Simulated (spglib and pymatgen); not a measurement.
Space group P-1 (No. 2); a = 5.592 Å, b = 5.665 Å, c = 5.683 Å, α = 69.69°, β = 79.75°, γ = 75.03°

```tsv
atom	site	symmetry	x	y	z
Ca	2i	1	0.3225	0.3601	0.3560
P	2i	1	0.5998	0.8007	0.0954
P	2i	1	0.0069	0.1953	0.0015
P	2i	1	0.8733	0.1740	0.3930
```

**Question.** Generate every atomic position in the conventional cell.

**Answer.** 8 atoms, in fractional coordinates:

```
atom       x       y       z
----  ------  ------  ------
Ca    0.3225  0.3601  0.3560
Ca    0.6775  0.6399  0.6440
P     0.4002  0.1993  0.9046
P     0.5998  0.8007  0.0954
P     0.0069  0.1953  0.0015
P     0.9931  0.8047  0.9985
P     0.1267  0.8260  0.6070
P     0.8733  0.1740  0.3930
```

The structure is the DFT-relaxed one (GGA, GGA+U or r2SCAN) of Materials Project entry mp-9122. Worked out with spglib and pymatgen to 0.01 Å.
